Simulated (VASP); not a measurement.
# Band-edge properties of K2Pt (Fm-3m), part 4 of 8

The runs below take K2Pt at its given cell and follow the band edges through several levels. The start is a computed cell from the Materials Project.

VASP 6.6.1, plane waves and PAW; the level of theory is named at each step.

So far, least gap on mesh and path (eV): step 3 (bands on a dense mesh, PBEsol) 1.33; step 5 (bands with spin-orbit coupling, PBEsol, spin-orbit coupling) 0.915.

## (7) Dielectric tensor, Born charges and zone-centre modes

This step: PBEsol; plane waves and PAW (K_sv, Pt) (VASP 6.6.1).

Perturbation theory gives the screening, the Born charges and the zone-centre modes; it wants a tight threshold.

Input file INCAR:

```
SYSTEM = K2Pt
PREC = Accurate
ENCUT = 400
EDIFF = 1E-08
NELM = 100
ISMEAR = 0
SIGMA = 0.02
LREAL = .FALSE.
ALGO = Normal
GGA = PS
NBANDS = 20
LASPH = .TRUE.
LORBIT = 11
LWAVE = .FALSE.
LCHARG = .FALSE.
KPAR = 4
IBRION = 8
LEPSILON = .TRUE.
```

Input file POSCAR:

```
K2Pt
1.0
    0.0000000000      3.7814630000      3.7814630000
    3.7814630000      0.0000000000      3.7814630000
    3.7814630000      3.7814630000      0.0000000000
K Pt
2 1
Direct
    0.7500000000      0.7500000000      0.7500000000
    0.2500000000      0.2500000000      0.2500000000
    0.0000000000      0.0000000000      0.0000000000
```

Input file KPOINTS:

```
Automatic mesh
0
Gamma
10 10 10
0 0 0
```

PAW data sets: K_sv and Pt (PBE family, release 64).

Run with:

```console
> mpirun -np 4 vasp_std
```

The log of the run:

```text
[... set-up lines as in an earlier step ...]
 entering main loop
       N       E                     dE             d eps       ncg     rms          rms(c)
DAV:   1     0.160863307666E+03    0.16086E+03   -0.11367E+04  1912   0.998E+02
DAV:   2     0.117825680951E+01   -0.15969E+03   -0.15340E+03  2380   0.293E+02
DAV:   3    -0.899807128667E+01   -0.10176E+02   -0.10119E+02  3052   0.582E+01
DAV:   4    -0.939082928048E+01   -0.39276E+00   -0.39230E+00  2712   0.994E+00
DAV:   5    -0.940251642929E+01   -0.11687E-01   -0.11687E-01  2676   0.119E+00    0.545E+00
DAV:   6    -0.885884786072E+01    0.54367E+00   -0.22870E+00  2028   0.605E+00    0.532E+00
DAV:   7    -0.879651290497E+01    0.62335E-01   -0.24322E-01  3216   0.244E+00    0.308E+00
DAV:   8    -0.876677993575E+01    0.29733E-01   -0.91585E-02  2100   0.175E+00    0.452E-01
DAV:   9    -0.876965574592E+01   -0.28758E-02   -0.85659E-03  2772   0.445E-01    0.188E-01
DAV:  10    -0.877066137426E+01   -0.10056E-02   -0.85641E-04  2100   0.159E-01    0.778E-02
DAV:  11    -0.877125058209E+01   -0.58921E-03   -0.89876E-04  2256   0.127E-01    0.243E-02
DAV:  12    -0.877127463934E+01   -0.24057E-04   -0.10343E-04  2624   0.407E-02    0.122E-02
DAV:  13    -0.877127988509E+01   -0.52457E-05   -0.34575E-05  2092   0.251E-02    0.625E-03
DAV:  14    -0.877127930942E+01    0.57566E-06   -0.31220E-06  2552   0.698E-03    0.188E-03
DAV:  15    -0.877127935901E+01   -0.49592E-07   -0.20558E-07  1852   0.210E-03    0.222E-04
DAV:  16    -0.877127937868E+01   -0.19665E-07   -0.13440E-08  2176   0.688E-04    0.121E-04
DAV:  17    -0.877127939272E+01   -0.14040E-07   -0.33371E-09  1356   0.305E-04    0.107E-04
DAV:  18    -0.877127939598E+01   -0.32587E-08   -0.12066E-09  1272   0.195E-04
   1 F= -.87712794E+01 E0= -.87712794E+01  d E =-.402077E-21
 Linear response reoptimize wavefunctions to high precision
DAV:   1    -0.877127939661E+01   -0.62937E-09   -0.47134E-10  1336   0.907E-05
DAV:   2    -0.877127939657E+01    0.40018E-10   -0.27395E-10  1280   0.644E-05
 Linear response G [H, r] |phi>, progress :
  Direction:   1
       N       E                     dE             d eps       ncg     rms
RMM:   1    -0.999935725637E+02   -0.99994E+02    0.62047E+02  3806   0.119E+02
RMM:   2    -0.107745025339E+03   -0.77515E+01   -0.12099E+01  3824   0.225E+01
RMM:   3    -0.108335093075E+03   -0.59007E+00   -0.29010E+00  4530   0.677E+00
RMM:   4    -0.108452341627E+03   -0.11725E+00   -0.65042E-01  4507   0.214E+00
RMM:   5    -0.108488694673E+03   -0.36353E-01   -0.25246E-01  4604   0.105E+00
RMM:   6    -0.108498190217E+03   -0.94955E-02   -0.87825E-02  4787   0.551E-01
RMM:   7    -0.108501280221E+03   -0.30900E-02   -0.18876E-02  4826   0.317E-01
RMM:   8    -0.108501914495E+03   -0.63427E-03    0.27191E-04  4849   0.182E-01
RMM:   9    -0.108502358793E+03   -0.44430E-03    0.22764E-03  4855   0.114E-01
RMM:  10    -0.108502398499E+03   -0.39707E-04    0.20422E-03  4820   0.719E-02
RMM:  11    -0.108502732353E+03   -0.33385E-03    0.15144E-03  4639   0.473E-02
RMM:  12    -0.108502796117E+03   -0.63763E-04    0.69104E-04  4476   0.321E-02
RMM:  13    -0.108502802553E+03   -0.64364E-05   -0.13017E-03  4257   0.225E-02
RMM:  14    -0.108502815542E+03   -0.12989E-04   -0.23521E-03  4015   0.164E-02
RMM:  15    -0.108502788286E+03    0.27255E-04   -0.15395E-04  3862   0.126E-02
RMM:  16    -0.108502808062E+03   -0.19776E-04   -0.31268E-03  3807   0.101E-02
RMM:  17    -0.108502782594E+03    0.25467E-04   -0.73016E-04  3734   0.851E-03
RMM:  18    -0.108502780775E+03    0.18196E-05   -0.21635E-03  3743   0.748E-03
RMM:  19    -0.108502773095E+03    0.76801E-05   -0.23793E-03  3713   0.682E-03
RMM:  20    -0.108502782748E+03   -0.96532E-05   -0.13536E-03  3734   0.639E-03
RMM:  21    -0.108502763918E+03    0.18830E-04   -0.34369E-03  3719   0.610E-03
RMM:  22    -0.108502785000E+03   -0.21082E-04   -0.23877E-03  3697   0.592E-03
RMM:  23    -0.108502759717E+03    0.25283E-04   -0.14577E-03  3704   0.581E-03
 Linear response G [H, r] |phi>, progress :
  Direction:   2
       N       E                     dE             d eps       ncg     rms
RMM:   1    -0.997757222035E+02   -0.99776E+02    0.61895E+02  3777   0.117E+02
RMM:   2    -0.107586840567E+03   -0.78111E+01   -0.11329E+01  3812   0.223E+01
RMM:   3    -0.108096920614E+03   -0.51008E+00   -0.25816E+00  4522   0.665E+00
RMM:   4    -0.108178439300E+03   -0.81519E-01   -0.51134E-01  4487   0.200E+00
RMM:   5    -0.108197919387E+03   -0.19480E-01   -0.16652E-01  4585   0.956E-01
RMM:   6    -0.108203555409E+03   -0.56360E-02   -0.61185E-02  4776   0.504E-01
RMM:   7    -0.108205237085E+03   -0.16817E-02   -0.13542E-02  4808   0.270E-01
RMM:   8    -0.108205712400E+03   -0.47532E-03    0.36203E-03  4825   0.154E-01
RMM:   9    -0.108205946372E+03   -0.23397E-03   -0.33129E-02  4821   0.941E-02
RMM:  10    -0.108205934299E+03    0.12073E-04    0.21193E-03  4757   0.594E-02
RMM:  11    -0.108205916623E+03    0.17675E-04    0.21997E-03  4621   0.392E-02
RMM:  12    -0.108205971293E+03   -0.54670E-04    0.70070E-03  4399   0.270E-02
RMM:  13    -0.108205875735E+03    0.95559E-04    0.17028E-03  4212   0.192E-02
RMM:  14    -0.108205960630E+03   -0.84895E-04    0.29002E-03  4005   0.145E-02
RMM:  15    -0.108205929059E+03    0.31571E-04    0.59978E-03  3851   0.113E-02
RMM:  16    -0.108205994457E+03   -0.65398E-04    0.18414E-03  3823   0.938E-03
RMM:  17    -0.108205937543E+03    0.56914E-04    0.27829E-03  3732   0.807E-03
RMM:  18    -0.108205977085E+03   -0.39542E-04    0.60816E-04  3717   0.727E-03
RMM:  19    -0.108205930543E+03    0.46541E-04    0.15372E-03  3735   0.673E-03
RMM:  20    -0.108205956445E+03   -0.25902E-04    0.22334E-03  3738   0.640E-03
RMM:  21    -0.108205942798E+03    0.13647E-04    0.19276E-03  3724   0.617E-03
RMM:  22    -0.108205942799E+03   -0.11200E-08    0.19277E-03  3718   0.604E-03
RMM:  23    -0.108205945255E+03   -0.24555E-05    0.63823E-04  3728   0.595E-03
 Linear response G [H, r] |phi>, progress :
  Direction:   3
       N       E                     dE             d eps       ncg     rms
RMM:   1    -0.100573966228E+03   -0.10057E+03    0.62561E+02  3784   0.116E+02
RMM:   2    -0.109924428927E+03   -0.93505E+01   -0.12790E+01  3673   0.214E+01
RMM:   3    -0.110709738168E+03   -0.78531E+00   -0.36645E+00  4334   0.691E+00
RMM:   4    -0.110895893416E+03   -0.18616E+00   -0.86189E-01  4311   0.230E+00
RMM:   5    -0.110961745396E+03   -0.65852E-01   -0.31200E-01  4483   0.109E+00
RMM:   6    -0.110976944545E+03   -0.15199E-01   -0.12707E-01  4603   0.571E-01
RMM:   7    -0.110980454759E+03   -0.35102E-02   -0.18724E-02  4653   0.313E-01
[...]
RMM:   1    -0.145238755497E+01   -0.14524E+01   -0.55256E+00  9110   0.541E+00
RMM:   2    -0.172636088090E+01   -0.27397E+00   -0.17742E-01  8979   0.158E+00    0.378E+00
RMM:   3    -0.119565993392E+01    0.53070E+00   -0.85560E-01  6877   0.410E+00    0.113E+00
RMM:   4    -0.128411968435E+01   -0.88460E-01   -0.19675E-01  8144   0.190E+00    0.466E-01
RMM:   5    -0.133802617975E+01   -0.53906E-01   -0.30624E-02  8375   0.971E-01    0.169E-01
RMM:   6    -0.135723189939E+01   -0.19206E-01   -0.18323E-02  8727   0.469E-01    0.909E-02
RMM:   7    -0.136602483461E+01   -0.87929E-02   -0.58293E-03  8845   0.256E-01    0.379E-02
RMM:   8    -0.136756516974E+01   -0.15403E-02   -0.10130E-03  9713   0.119E-01    0.133E-02
RMM:   9    -0.136793444425E+01   -0.36927E-03   -0.15440E-03  9954   0.583E-02    0.107E-02
RMM:  10    -0.136800227267E+01   -0.67828E-04    0.15435E-04  9985   0.251E-02    0.741E-03
RMM:  11    -0.136784999851E+01    0.15227E-03   -0.50766E-04  9303   0.170E-02    0.270E-03
RMM:  12    -0.136781962270E+01    0.30376E-04    0.12290E-04 10308   0.101E-02    0.203E-03
RMM:  13    -0.136781554949E+01    0.40732E-05   -0.17376E-04 10672   0.580E-03    0.201E-03
RMM:  14    -0.136781735555E+01   -0.18061E-05    0.52738E-05 10248   0.329E-03    0.237E-03
 change of polarisation eV/A/(eV/A) component  2 :     0.004     2.378     0.085
 dielectric tensor                  component  2 :     0.007     4.979     0.142
 Linear response to external field, progress :
  Direction:   3
       N       E                     dE             d eps       ncg     rms          rms(c)
RMM:   1    -0.145239327198E+01   -0.14524E+01   -0.55257E+00  9102   0.541E+00
RMM:   2    -0.172644156938E+01   -0.27405E+00   -0.17807E-01  8976   0.158E+00    0.378E+00
RMM:   3    -0.119587624443E+01    0.53057E+00   -0.85771E-01  6876   0.410E+00    0.113E+00
RMM:   4    -0.128414650828E+01   -0.88270E-01   -0.19677E-01  8143   0.190E+00    0.466E-01
RMM:   5    -0.133800351316E+01   -0.53857E-01   -0.30391E-02  8369   0.970E-01    0.169E-01
RMM:   6    -0.135723384763E+01   -0.19230E-01   -0.18287E-02  8729   0.469E-01    0.910E-02
RMM:   7    -0.136601464237E+01   -0.87808E-02   -0.55274E-03  8846   0.256E-01    0.379E-02
RMM:   8    -0.136756239098E+01   -0.15477E-02   -0.14570E-03  9705   0.119E-01    0.134E-02
RMM:   9    -0.136792676102E+01   -0.36437E-03   -0.13985E-03  9961   0.582E-02    0.107E-02
RMM:  10    -0.136800333323E+01   -0.76572E-04    0.33906E-05  9948   0.251E-02    0.740E-03
RMM:  11    -0.136784996760E+01    0.15337E-03   -0.35495E-04  9335   0.173E-02    0.258E-03
RMM:  12    -0.136782203129E+01    0.27936E-04    0.47988E-05 10325   0.101E-02    0.207E-03
RMM:  13    -0.136781939239E+01    0.26389E-05   -0.12204E-04 10674   0.586E-03    0.225E-03
RMM:  14    -0.136782406474E+01   -0.46723E-05    0.21083E-05 10241   0.332E-03    0.280E-03
RMM:  15    -0.136783335068E+01   -0.92859E-05   -0.51956E-05  9068   0.235E-03    0.269E-03
RMM:  16    -0.136782487025E+01    0.84804E-05    0.10647E-05  8747   0.179E-03    0.210E-03
RMM:  17    -0.136781841129E+01    0.64590E-05   -0.15204E-05  8573   0.136E-03    0.157E-03
RMM:  18    -0.136780572927E+01    0.12682E-04    0.96729E-06  8606   0.106E-03    0.794E-04
RMM:  19    -0.136779721963E+01    0.85096E-05   -0.12372E-06  8243   0.811E-04    0.382E-04
RMM:  20    -0.136779194691E+01    0.52727E-05    0.10387E-05  8155   0.658E-04    0.162E-04
RMM:  21    -0.136778796920E+01    0.39777E-05    0.51020E-06  8296   0.545E-04    0.116E-04
RMM:  22    -0.136778873365E+01   -0.76445E-06    0.85784E-06  6672   0.437E-04    0.480E-05
RMM:  23    -0.136778885318E+01   -0.11953E-06    0.72098E-06  6085   0.397E-04    0.242E-05
RMM:  24    -0.136778926746E+01   -0.41428E-06    0.88889E-06  5639   0.366E-04    0.185E-05
RMM:  25    -0.136778934168E+01   -0.74219E-07    0.73933E-06  5506   0.348E-04    0.330E-05
RMM:  26    -0.136778919205E+01    0.14963E-06    0.86051E-06  5315   0.334E-04    0.268E-05
RMM:  27    -0.136778875978E+01    0.43227E-06    0.74435E-06  5348   0.323E-04    0.106E-05
RMM:  28    -0.136778886637E+01   -0.10659E-06    0.75876E-06  5069   0.316E-04    0.290E-06
 change of polarisation eV/A/(eV/A) component  3 :     0.062     0.067     2.378
 dielectric tensor                  component  3 :     0.104     0.112     4.979
 Linear response DOF=           2
 Linear response progress:
  Degree of freedom:   1/  2
       N       E                     dE             d eps       ncg     rms          rms(c)
RMM:   1    -0.317297247164E+00   -0.31730E+00    0.33213E-01 10385   0.405E+00
RMM:   2    -0.315935419466E+00    0.13618E-02   -0.38987E-02 12147   0.101E+00    0.636E-02
RMM:   3    -0.317976867202E+00   -0.20414E-02   -0.57555E-03 14822   0.296E-01    0.411E-02
RMM:   4    -0.318033346093E+00   -0.56479E-04   -0.17600E-04 16311   0.521E-02    0.279E-02
RMM:   5    -0.318048928744E+00   -0.15583E-04   -0.38928E-05 15775   0.245E-02    0.248E-03
RMM:   6    -0.318051896663E+00   -0.29679E-05   -0.12732E-05 17793   0.104E-02    0.193E-03
RMM:   7    -0.318052225895E+00   -0.32923E-06   -0.44615E-06 17571   0.452E-03    0.102E-03
RMM:   8    -0.318049924376E+00    0.23015E-05   -0.13779E-06 17068   0.255E-03    0.192E-04
RMM:   9    -0.318050009830E+00   -0.85454E-07    0.66451E-06 18076   0.149E-03    0.847E-05
RMM:  10    -0.318050160964E+00   -0.15113E-06    0.11392E-06 17667   0.954E-04    0.627E-05
RMM:  11    -0.318050139964E+00    0.21001E-07    0.60261E-06 17340   0.647E-04    0.424E-05
RMM:  12    -0.318050153896E+00   -0.13933E-07    0.10904E-06 17328   0.478E-04    0.204E-05
RMM:  13    -0.318050136933E+00    0.16964E-07    0.26670E-06 17636   0.367E-04    0.228E-05
RMM:  14    -0.318050152233E+00   -0.15301E-07    0.56296E-07 17506   0.297E-04    0.334E-05
RMM:  15    -0.318050143848E+00    0.83852E-08    0.12311E-06 16950   0.255E-04    0.392E-05
RMM:  16    -0.318050126017E+00    0.17831E-07    0.33382E-07 16457   0.226E-04    0.390E-05
RMM:  17    -0.318050122653E+00    0.33637E-08    0.60875E-07 16302   0.207E-04    0.415E-05
RMM:  18    -0.318050114225E+00    0.84276E-08    0.25785E-07 15282   0.201E-04    0.428E-05
 first order change of Fermi-energy  -0.93988E-05
 force on displaced ion       1 direction 1 :  -1.337  -0.000  -0.000
 Born effective charge ion    1 direction 1 :   0.964   0.000   0.000
 Linear response progress:
  Degree of freedom:   2/  2
       N       E                     dE             d eps       ncg     rms          rms(c)
RMM:   1    -0.265667222533E+00   -0.26567E+00   -0.21464E-01  7441   0.210E+00
RMM:   2    -0.267550960130E+00   -0.18837E-02   -0.41292E-03  7178   0.278E-01    0.112E-01
RMM:   3    -0.268169843175E+00   -0.61888E-03   -0.45697E-04  7494   0.838E-02    0.551E-02
RMM:   4    -0.268539442473E+00   -0.36960E-03   -0.81179E-05  7571   0.420E-02    0.185E-02
RMM:   5    -0.268659181816E+00   -0.11974E-03   -0.32338E-05  7994   0.241E-02    0.557E-03
RMM:   6    -0.268534528647E+00    0.12465E-03   -0.61705E-06  7654   0.943E-03    0.140E-03
RMM:   7    -0.268551959557E+00   -0.17431E-04   -0.14434E-06  9135   0.348E-03    0.606E-04
RMM:   8    -0.268549466350E+00    0.24932E-05   -0.39240E-07  8487   0.183E-03    0.274E-04
RMM:   9    -0.268553592524E+00   -0.41262E-05    0.69986E-07  9557   0.817E-04    0.127E-04
RMM:  10    -0.268553527027E+00    0.65497E-07   -0.18935E-07  9771   0.457E-04    0.769E-05
RMM:  11    -0.268553221739E+00    0.30529E-06    0.18786E-08  9986   0.235E-04    0.441E-05
RMM:  12    -0.268552995022E+00    0.22672E-06   -0.65970E-08  9537   0.157E-04    0.185E-05
RMM:  13    -0.268552780545E+00    0.21448E-06   -0.76318E-08 10231   0.118E-04    0.502E-06
RMM:  14    -0.268552791284E+00   -0.10739E-07   -0.51805E-08 10259   0.972E-05    0.645E-06
RMM:  15    -0.268552790520E+00    0.76497E-09   -0.54530E-08  9191   0.868E-05    0.829E-06
 first order change of Fermi-energy   0.12361E-01
 force on displaced ion       3 direction 1 :  -1.580   0.000   0.000
 Born effective charge ion    3 direction 1 :  -1.927   0.000   0.000
 Born effective charges drift removed
 Linear response finished
```

It took 34 min on 4 MPI ranks of AMD EPYC 7571, shared host; peak memory 2.8 GiB; 2.3 h of CPU time.

(Continued in part 5 of 8.)

[Lines on the potential files, build, host, timing and source positions are cut from VASP's logs without a mark.]

[Logs are printed without paths, hosts, clocks, repeated set-up lines and the standing remarks that a program may print on its own settings, such as how far it seeks lower states.]

[Hosts, paths, dates, database ids (printed as entryN), source tags and the programs' standing remarks are cut or masked in the printed files.]

[In band tables of VASP the shares of atoms and orbitals are scaled to a sum of 1 inside the atoms' spheres.]

[Gaps and slopes under strain along one axis are those of the sampled path and mesh points; where strain splits equal valleys, another of them can be the edge.]
